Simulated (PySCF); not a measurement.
Gas-phase reaction: 2 C2F6 + 3 CH4 → 2 CH3CF3 + 3 CH2F2

Method: PySCF energies plus ideal-gas RRHO corrections (1 bar). † marks an energy on the PBE0/def2-TZVP geometry and frequencies; other levels use their own. MP2 and CCSD(T) freeze the core. 6-31G* has spherical d functions here. All species are closed-shell singlets. B3LYP is the form with VWN-RPA correlation. MP2 isn't extrapolated to the basis-set limit; its ΔH°(298 K) is 97.6 kJ in def2-SVP and 53.1 kJ in def2-TZVPP. CCSD(T) isn't extrapolated to the basis-set limit. The harmonic model lacks anharmonicity and excited electronic states, which grow with temperature; levels with a mode under 35 cm⁻¹ are left out. Internal rotation in C2F6, CH3CF3 is treated as a harmonic vibration of one conformer, which makes the entropy rough.

ΔH° and ΔS° at 298 K: B3LYP/6-31G* 115 kJ, 83 J/K; CCSD(T)/def2-SVP† 93 kJ, 90 J/K; MP2/def2-SVP† 98 kJ, 90 J/K; PBE/def2-SVP 108 kJ, 83 J/K; PBE/def2-TZVP† 54 kJ, 90 J/K; r2SCAN/def2-TZVP† 78 kJ, 90 J/K.

Q: With the heat capacities included, give log10 K (1 bar) at 500, 800, 1800, 2000, 2500 K from B3LYP/6-31G*, CCSD(T)/def2-SVP†, MP2/def2-SVP†, PBE/def2-SVP, PBE/def2-TZVP†, r2SCAN/def2-TZVP†.

A: 
```csv
T (K),B3LYP/6-31G*,CCSD(T)/def2-SVP†,MP2/def2-SVP†,PBE/def2-SVP,PBE/def2-TZVP†,r2SCAN/def2-TZVP†
500,-7.8,-5.2,-5.7,-7.1,-1.1,-3.6
800,-3.7,-1.8,-2.1,-3.2,0.7,-0.8
1800,0.1,1.1,0.9,0.3,2.2,1.5
2000,0.3,1.3,1.2,0.5,2.3,1.7
2500,0.9,1.7,1.6,1.0,2.5,2.0
```
